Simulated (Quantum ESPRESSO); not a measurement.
# GdZn5 with and without spin polarisation

Aim: the moments that GdZn5 holds when they start parallel.

Program: Quantum ESPRESSO 7.5. Level of theory: PBE with U = 6 eV on Gd f (atomic projectors); plane waves with SSSP 1.3 efficiency PBE potentials, no spin-orbit coupling. Results are calculated unless marked as measured.

## Step 1: Starting point

The structure is hexagonal, space group P6/mmm (No. 191). The conventional cell has a = 5.383 Å, b = 5.383 Å, c = 4.215 Å, α = 90.00°, β = 90.00°, γ = 120.00°. Nearest to Gd lie 18 Zn at 3.11 to 3.42 Å. Nearest to Zn lie 8 Zn at 2.62 to 2.69 Å and 4 Gd at 3.42 Å. Zn has 9 Zn at 2.62 to 3.11 Å and 3 Gd at 3.11 Å nearest. Farther neighbours are not listed.

The cell comes from the Crystallography Open Database.

The settings of this session are cheaper than careful work needs (see the inputs), so it shows what such settings give, not the properties of the crystal.

## Step 2: Start 1: ferro +

The signs are those of the starting moments on the seeded atoms, the atoms that are given a moment.

Contents of pw.in:

```
&CONTROL
  calculation = 'scf'
  prefix = 'pwscf'
  outdir = './tmp'
  pseudo_dir = './pseudo'
  disk_io = 'nowf'
/
&SYSTEM
  ibrav = 0
  nat = 6
  ntyp = 2
  ecutwfc = 30
  ecutrho = 240
  nbnd = 76
  occupations = 'smearing'
  smearing = 'mv'
  degauss = 0.00734986
  nspin = 2
  starting_magnetization(1) = 0.3889
  starting_magnetization(2) = 0
/
&ELECTRONS
  conv_thr = 1.2d-08
  electron_maxstep = 150
  mixing_beta = 0.3
/
ATOMIC_SPECIES
Gd    157.2500 Gd.paw.z_18.atompaw.wentzcovitch.v1.2.upf
Zn     65.3800 Zn_pbe_v1.uspp.F.UPF
CELL_PARAMETERS angstrom
   5.3830000000    0.0000000000    0.0000000000
  -2.6915000000    4.6618147486    0.0000000000
   0.0000000000    0.0000000000    4.2150000000
ATOMIC_POSITIONS crystal
Gd      0.0000000000    0.0000000000    0.0000000000
Zn      0.5000000000    0.0000000000    0.5000000000
Zn      0.5000000000    0.5000000000    0.5000000000
Zn      0.0000000000    0.5000000000    0.5000000000
Zn      0.3333333333    0.6666666667    0.0000000000
Zn      0.6666666667    0.3333333333    0.0000000000
K_POINTS automatic
4 4 4 0 0 0
HUBBARD {atomic}
U Gd-4f 6.0000
```

Command:

```console
> OMP_NUM_THREADS=1 mpirun -n 2 pw.x -nk 2 -in pw.in > pw.out
```

Output:

```text
Program PWSCF v.7.5 starts

     file Gd.paw.z_18.atompaw.wentzcovitch.v1.2.upf: wavefunction(s)  6S 0P 5D 0D 4F 0F renormalized
     Message from routine setup:
     using ibrav=0 with symmetry is DISCOURAGED, use correct ibrav instead

     K-points division:     npool     =       2
     Subspace diagonalization in iterative solution of the eigenvalue problem:

     G-vector sticks info
     --------------------
     sticks:   dense  smooth     PW     G-vecs:    dense   smooth      PW
     Sum        1723     847    253                44817    15837    2595

     Using Slab Decomposition

     bravais-lattice index     =            0
     lattice parameter (alat)  =      10.1724  a.u.
     unit-cell volume          =     713.7951 (a.u.)^3
     number of atoms/cell      =            6
     number of atomic types    =            2
     number of electrons       =       118.00
     number of Kohn-Sham states=           76
     kinetic-energy cutoff     =      30.0000  Ry
     charge density cutoff     =     240.0000  Ry
     scf convergence threshold =      1.2E-08
     mixing beta               =       0.3000
     number of iterations used =            8  plain     mixing
     Exchange-correlation= SLA  PW   PBE  PBE
                           (   1   4   3   4   0   0   0)
     Hubbard projectors: atomic
     Hubbard parameters of DFT+U (Dudarev formulation) in eV:
     U(Gd-4f) =  6.0000

     Internal variables: lda_plus_u =T, lda_plus_u_kind = 0

     Internal variables: orbital_resolved =F, hub_pot_fix =F, apply_U = F

     celldm(1)=  10.172396  celldm(2)=   0.000000  celldm(3)=   0.000000
     celldm(4)=   0.000000  celldm(5)=   0.000000  celldm(6)=   0.000000

     crystal axes: (cart. coord. in units of alat)
               a(1) = (   1.000000   0.000000   0.000000 )
               a(2) = (  -0.500000   0.866025   0.000000 )
               a(3) = (   0.000000   0.000000   0.783021 )

     reciprocal axes: (cart. coord. in units 2 pi/alat)
               b(1) = (  1.000000  0.577350 -0.000000 )
               b(2) = (  0.000000  1.154701  0.000000 )
               b(3) = (  0.000000 -0.000000  1.277106 )

     PseudoPot. # 1 for Gd read from file:
     Gd.paw.z_18.atompaw.wentzcovitch.v1.2.upf
     Pseudo is Projector augmented-wave + core cor, Zval = 18.0
     Generated using ATOMPAW code
     Shape of augmentation charge: BESSEL
     Using radial grid of 1110 points,  8 beta functions with:
                l(1) =   0
                l(2) =   0
                l(3) =   1
                l(4) =   1
                l(5) =   2
                l(6) =   2
                l(7) =   3
                l(8) =   3
     Q(r) pseudized with 0 coefficients

     PseudoPot. # 2 for Zn read from file:
     Zn_pbe_v1.uspp.F.UPF
     Pseudo is Ultrasoft, Zval = 20.0
     Generated by new atomic code, or converted to UPF format
     Using radial grid of  943 points,  6 beta functions with:
                l(1) =   0
                l(2) =   0
                l(3) =   1
                l(4) =   1
                l(5) =   2
                l(6) =   2
     Q(r) pseudized with  8 coefficients,  rinner =    1.100   1.100   1.100
                                                       1.100   1.100

     atomic species   valence    mass     pseudopotential
     Gd               18.00   157.25000     Gd( 1.00)
     Zn               20.00    65.38000     Zn( 1.00)

     Starting magnetic structure
     atomic species   magnetization
     Gd              0.389
     Zn              0.000

     24 Sym. Ops., with inversion, found

   Cartesian axes

     site n.     atom                  positions (alat units)
         1        Gd     tau(   1) = (   0.0000000   0.0000000   0.0000000  )
         2        Zn     tau(   2) = (   0.5000000   0.0000000   0.3915103  )
         3        Zn     tau(   3) = (   0.2500000   0.4330127   0.3915103  )
         4        Zn     tau(   4) = (  -0.2500000   0.4330127   0.3915103  )
         5        Zn     tau(   5) = (  -0.0000000   0.5773503   0.0000000  )
         6        Zn     tau(   6) = (   0.5000000   0.2886751   0.0000000  )

     number of k points=    12  Marzari-Vanderbilt smearing, width (Ry)=  0.0073
                       cart. coord. in units 2pi/alat
        k(    1) = (   0.0000000   0.0000000   0.0000000), wk =   0.0156250
        k(    2) = (   0.0000000   0.0000000   0.3192764), wk =   0.0312500
        k(    3) = (   0.0000000   0.0000000  -0.6385528), wk =   0.0156250
        k(    4) = (   0.0000000   0.2886751   0.0000000), wk =   0.0937500
        k(    5) = (   0.0000000   0.2886751   0.3192764), wk =   0.1875000
        [... 7 further k-points ...]

     Dense  grid:    44817 G-vectors     FFT dimensions: (  54,  54,  40)

     Smooth grid:    15837 G-vectors     FFT dimensions: (  36,  36,  27)

     Generating pointlists ...
     new r_m :   0.2382 (alat units)  2.4226 (a.u.) for type    1
     new r_m :   0.2007 (alat units)  2.0411 (a.u.) for type    2

     Initial potential from superposition of free atoms

     starting charge     117.9941, renormalised to     118.0000

     STARTING HUBBARD OCCUPATIONS:

     =================== HUBBARD OCCUPATIONS ===================
     ------------------------ ATOM    1 ------------------------
     Tr[ns(  1)] (up, down, total) =   7.00000  0.00000  7.00000
     Atomic magnetic moment for atom   1 =   7.00000
     [... lines left out ...]
     Number of occupied Hubbard levels =    7.0000

     Atomic wfc used for Hubbard projectors are NOT orthogonalized

     Starting wfcs are   97 randomized atomic wfcs
     Checking if some PAW data can be deallocated...

     Self-consistent Calculation

     iteration #  1     ecut=    30.00 Ry     beta= 0.30
     Davidson diagonalization with overlap
     ethr =  1.00E-02,  avg # of iterations =  3.1

     =================== HUBBARD OCCUPATIONS ===================
     ------------------------ ATOM    1 ------------------------
     Tr[ns(  1)] (up, down, total) =   7.08942  0.03180  7.12122
     Atomic magnetic moment for atom   1 =   7.05763
     [... lines left out ...]
     Number of occupied Hubbard levels =    7.1212

     Threshold (ethr) on eigenvalues was too large:
     Diagonalizing with lowered threshold

     Davidson diagonalization with overlap
     ethr =  5.61E-04,  avg # of iterations =  1.9

     total energy              =   -2991.37526835 Ry
     estimated scf accuracy    <       0.67564740 Ry

     total magnetization       =     8.12 Bohr mag/cell
     absolute magnetization    =     8.18 Bohr mag/cell

     iteration #  2     ecut=    30.00 Ry     beta= 0.30
     Davidson diagonalization with overlap
     ethr =  5.73E-04,  avg # of iterations =  2.3

     total energy              =   -2991.53696781 Ry
     estimated scf accuracy    <       0.15243675 Ry

     total magnetization       =     7.72 Bohr mag/cell
     absolute magnetization    =     7.80 Bohr mag/cell

     iteration #  3     ecut=    30.00 Ry     beta= 0.30
     Davidson diagonalization with overlap
     ethr =  1.29E-04,  avg # of iterations =  1.6

     total energy              =   -2991.60621782 Ry
     estimated scf accuracy    <       0.07225530 Ry

     total magnetization       =     7.66 Bohr mag/cell
     absolute magnetization    =     7.76 Bohr mag/cell

     [... further iterations left out ...]

     iteration #  9     ecut=    30.00 Ry     beta= 0.30
     Davidson diagonalization with overlap
     ethr =  2.99E-09,  avg # of iterations =  2.6

     total energy              =   -2991.61296267 Ry
     estimated scf accuracy    <       0.00000503 Ry

     total magnetization       =     7.17 Bohr mag/cell
     absolute magnetization    =     7.28 Bohr mag/cell

     iteration # 10     ecut=    30.00 Ry     beta= 0.30
     Davidson diagonalization with overlap
     ethr =  2.99E-09,  avg # of iterations =  2.3

     total energy              =   -2991.61296458 Ry
     estimated scf accuracy    <       0.00000089 Ry

     total magnetization       =     7.17 Bohr mag/cell
     absolute magnetization    =     7.28 Bohr mag/cell

     iteration # 11     ecut=    30.00 Ry     beta= 0.30
     Davidson diagonalization with overlap
     ethr =  7.57E-10,  avg # of iterations =  2.7

     total energy              =   -2991.61296526 Ry
     estimated scf accuracy    <       0.00000012 Ry

     total magnetization       =     7.16 Bohr mag/cell
     absolute magnetization    =     7.27 Bohr mag/cell

     iteration # 12     ecut=    30.00 Ry     beta= 0.30
     Davidson diagonalization with overlap
     ethr =  1.01E-10,  avg # of iterations =  2.0

     Magnetic moment per site  (integrated on atomic sphere of radius R)
     atom   1 (R=0.238)  charge= 15.6500  magn=  7.0847
     atom   2 (R=0.201)  charge= 18.6472  magn= -0.0049
     atom   3 (R=0.201)  charge= 18.6472  magn= -0.0049
     atom   4 (R=0.201)  charge= 18.6472  magn= -0.0049
     atom   5 (R=0.201)  charge= 18.6680  magn= -0.0089
     atom   6 (R=0.201)  charge= 18.6680  magn= -0.0089

     End of self-consistent calculation

     =================== HUBBARD OCCUPATIONS ===================
     ------------------------ ATOM    1 ------------------------
     Tr[ns(  1)] (up, down, total) =   7.08982  0.01723  7.10706
     Atomic magnetic moment for atom   1 =   7.07259
     [... lines left out ...]
     Number of occupied Hubbard levels =    7.1071

     [... lines left out ...]
     the Fermi energy is    13.4700 ev

!    total energy              =   -2991.61296532 Ry
     estimated scf accuracy    <          5.9E-09 Ry
     smearing contrib. (-TS)   =       0.00027124 Ry
     internal energy E=F+TS    =   -2991.61323656 Ry

     The total energy is F=E-TS. E is the sum of the following terms:
     one-electron contribution =   -2052.87762674 Ry
     hartree contribution      =    1075.19140522 Ry
     xc contribution           =    -234.37313538 Ry
     ewald contribution        =   -1313.99809822 Ry
     Hubbard energy            =      -0.01627020 Ry
     one-center paw contrib.   =    -465.53951125 Ry

     total magnetization       =     7.16 Bohr mag/cell
     absolute magnetization    =     7.27 Bohr mag/cell

     convergence has been achieved in  12 iterations

=------------------------------------------------------------------------------=
   JOB DONE.
=------------------------------------------------------------------------------=
```

Wall time 74 s (2 MPI ranks of Arm Neoverse V2, shared host); peak memory 0.62 GiB.

Spin moment in the atom's sphere by atom:

```
atom  spin moment in the atom's sphere (μB)
 Gd1                                   7.08
 Zn2                                   0.00
 Zn3                                   0.00
 Zn4                                   0.00
 Zn5                                  -0.01
 Zn6                                  -0.01
```

Read from the output:

```yaml
smearing_term_ts: -0.003690 eV
magnetization: 7.164 μB
absolute_magnetization: 7.274 μB
final_state: ferromagnetic
```

## Step 3: Run 2, typed as no spin polarisation

Changes to pw.in since step 2:

```diff
@@ -13,3 +13,3 @@
   ecutrho = 240
-  nbnd = 76
+  nbnd = 72
   occupations = 'smearing'
@@ -17,5 +17,2 @@
   degauss = 0.00734986
-  nspin = 2
-  starting_magnetization(1) = 0.3889
-  starting_magnetization(2) = 0
 /
```

Output:

```text
[banner, memory and clock lines left out]
Program PWSCF v.7.5 starts

     file Gd.paw.z_18.atompaw.wentzcovitch.v1.2.upf: wavefunction(s)  6S 0P 5D 0D 4F 0F renormalized
     Message from routine setup:
     using ibrav=0 with symmetry is DISCOURAGED, use correct ibrav instead

     bravais-lattice index     =            0
     lattice parameter (alat)  =      10.1724  a.u.
     unit-cell volume          =     713.7951 (a.u.)^3
     number of atoms/cell      =            6
     number of atomic types    =            2
     number of electrons       =       118.00
     number of Kohn-Sham states=           72
     kinetic-energy cutoff     =      30.0000  Ry
     charge density cutoff     =     240.0000  Ry
     scf convergence threshold =      1.2E-08
     mixing beta               =       0.3000
     number of iterations used =            8  plain     mixing
     Exchange-correlation= SLA  PW   PBE  PBE
                           (   1   4   3   4   0   0   0)
     Hubbard projectors: atomic
     Hubbard parameters of DFT+U (Dudarev formulation) in eV:
     U(Gd-4f) =  6.0000

     Internal variables: lda_plus_u =T, lda_plus_u_kind = 0

     Internal variables: orbital_resolved =F, hub_pot_fix =F, apply_U = F

     celldm(1)=  10.172396  celldm(2)=   0.000000  celldm(3)=   0.000000
     celldm(4)=   0.000000  celldm(5)=   0.000000  celldm(6)=   0.000000

     crystal axes: (cart. coord. in units of alat)
               a(1) = (   1.000000   0.000000   0.000000 )
               a(2) = (  -0.500000   0.866025   0.000000 )
               a(3) = (   0.000000   0.000000   0.783021 )

     reciprocal axes: (cart. coord. in units 2 pi/alat)
               b(1) = (  1.000000  0.577350 -0.000000 )
               b(2) = (  0.000000  1.154701  0.000000 )
               b(3) = (  0.000000 -0.000000  1.277106 )

     PseudoPot. # 1 for Gd read from file:
     Gd.paw.z_18.atompaw.wentzcovitch.v1.2.upf
     Pseudo is Projector augmented-wave + core cor, Zval = 18.0

     PseudoPot. # 2 for Zn read from file:
     Zn_pbe_v1.uspp.F.UPF
     Pseudo is Ultrasoft, Zval = 20.0

     atomic species   valence    mass     pseudopotential
     Gd               18.00   157.25000     Gd( 1.00)
     Zn               20.00    65.38000     Zn( 1.00)

     24 Sym. Ops., with inversion, found

   Cartesian axes

     site n.     atom                  positions (alat units)
         1        Gd     tau(   1) = (   0.0000000   0.0000000   0.0000000  )
         2        Zn     tau(   2) = (   0.5000000   0.0000000   0.3915103  )
         3        Zn     tau(   3) = (   0.2500000   0.4330127   0.3915103  )
         4        Zn     tau(   4) = (  -0.2500000   0.4330127   0.3915103  )
         5        Zn     tau(   5) = (  -0.0000000   0.5773503   0.0000000  )
         6        Zn     tau(   6) = (   0.5000000   0.2886751   0.0000000  )

     number of k points=    12  Marzari-Vanderbilt smearing, width (Ry)=  0.0073
                       cart. coord. in units 2pi/alat
        k(    1) = (   0.0000000   0.0000000   0.0000000), wk =   0.0312500
        k(    2) = (   0.0000000   0.0000000   0.3192764), wk =   0.0625000
        k(    3) = (   0.0000000   0.0000000  -0.6385528), wk =   0.0312500
        k(    4) = (   0.0000000   0.2886751   0.0000000), wk =   0.1875000
        k(    5) = (   0.0000000   0.2886751   0.3192764), wk =   0.3750000
        [... 7 further k-points ...]

     Dense  grid:    44817 G-vectors     FFT dimensions: (  54,  54,  40)

     Smooth grid:    15837 G-vectors     FFT dimensions: (  36,  36,  27)

     Initial potential from superposition of free atoms

     starting charge     117.9941, renormalised to     118.0000

     STARTING HUBBARD OCCUPATIONS:

     =================== HUBBARD OCCUPATIONS ===================
     ------------------------ ATOM    1 ------------------------
     Tr[ns(  1)] =   7.00000
     [... lines left out ...]
     Number of occupied Hubbard levels =    7.0000

     Atomic wfc used for Hubbard projectors are NOT orthogonalized

     Starting wfcs are   97 randomized atomic wfcs
     Checking if some PAW data can be deallocated...

     Self-consistent Calculation

     iteration #  1     ecut=    30.00 Ry     beta= 0.30
     Davidson diagonalization with overlap
     ethr =  1.00E-02,  avg # of iterations =  2.2

     =================== HUBBARD OCCUPATIONS ===================
     ------------------------ ATOM    1 ------------------------
     Tr[ns(  1)] =  14.11771
     [... lines left out ...]
     Number of occupied Hubbard levels =   14.1177

     total energy              =   -2973.49035097 Ry
     estimated scf accuracy    <      28.42994228 Ry

     iteration #  2     ecut=    30.00 Ry     beta= 0.30
     Davidson diagonalization with overlap
     ethr =  1.00E-02,  avg # of iterations =  4.9

     total energy              =   -2994.39552577 Ry
     estimated scf accuracy    <      83.97545507 Ry

     [... further iterations left out ...]

     iteration # 58     ecut=    30.00 Ry     beta= 0.30
     Davidson diagonalization with overlap
     ethr =  9.87E-11,  avg # of iterations =  1.0

     total energy              =   -2990.28131730 Ry
     estimated scf accuracy    <       0.00000007 Ry

     iteration # 59     ecut=    30.00 Ry     beta= 0.30
     Davidson diagonalization with overlap
     ethr =  6.17E-11,  avg # of iterations =  1.0

     End of self-consistent calculation

     =================== HUBBARD OCCUPATIONS ===================
     ------------------------ ATOM    1 ------------------------
     Tr[ns(  1)] =   7.82215
     [... lines left out ...]
     Number of occupied Hubbard levels =    7.8222
     [... lines left out ...]
     the Fermi energy is    13.2929 ev

!    total energy              =   -2990.28131730 Ry
     estimated scf accuracy    <          9.1E-09 Ry
     smearing contrib. (-TS)   =      -0.00717457 Ry
     internal energy E=F+TS    =   -2990.27414273 Ry

     The total energy is F=E-TS. E is the sum of the following terms:
     one-electron contribution =   -2054.35563652 Ry
     hartree contribution      =    1076.81059127 Ry
     xc contribution           =    -233.44733764 Ry
     ewald contribution        =   -1313.99809822 Ry
     Hubbard energy            =       0.76013289 Ry
     one-center paw contrib.   =    -466.04379451 Ry

     convergence has been achieved in  59 iterations
```

Run time: 2.5 min. Hardware: 2 MPI ranks; peak memory 0.57 GiB; 5 min of CPU time.

This step gave:

```
smearing term TS : 0.09761 eV
final state      : non-magnetic (no spin polarisation)
```

## Step 4: The states side by side

An order is kept where moments of 0.15 μB or more survive with the typed signs; meshes match where a doubled cell samples the same k points as the first cell.

Orders:

```
               start    final state  typed order kept  energy over the lowest (meV a seeded atom)  largest site moment (μB)  net moment (μB a cell of the first run)  mesh matched  CPU time (s)
             ferro +  ferromagnetic               yes                                           0                     7.085                                    7.164           yes         147.9
no spin polarisation   non-magnetic                 -                                       18118                         0                                        0           yes         300.9
```

## Step 5: Occupations of the corrected shells in the lowest state

Occupations of the Hubbard shells:

```
block  type  shell  spin  electrons                         occupation numbers
    1    Gd     4f    up       7.09  1.013 1.013 1.013 1.013 1.013 1.013 1.013
    1    Gd     4f  down     0.0172  0.002 0.002 0.002 0.002 0.002 0.003 0.004
```

## Step 6: Summary of results

| Item | Value |
| --- | --- |
| state found | ferromagnetic (from ferro +) |
| largest site moment | 7.08 μB |
| state without moments (under the same U) | 18118 meV a seeded atom higher |

**Reading.** Under a U the spinless run pays the Hubbard penalty of a partly filled shell, so its energy overstates what forming the moments gains. No opposed start was run, so this says nothing of the order that the crystal takes. The 4f shell is half filled, so the spin-only picture is fair. The smearing is not Fermi–Dirac, so its width is no temperature. The cutoff lies under the 50 Ry that these files are usually run at. In another run degenerate orbitals of a corrected shell are partly filled, so under the U its energy may be too high.

[Logs and program files are shortened in this print: banners, set-up blocks, solver, clock and traceback lines can be left out without a mark of their own.]

[Logs are printed without paths, hosts, clocks, repeated set-up lines and the standing remarks that a program may print on its own settings, such as how far it seeks lower states.]

[Hosts, paths, dates, database ids (printed as entryN), source tags and the programs' standing remarks are cut or masked in the printed files.]

[Where a cell is said to come from a database of computed structures, the database is the Materials Project.]
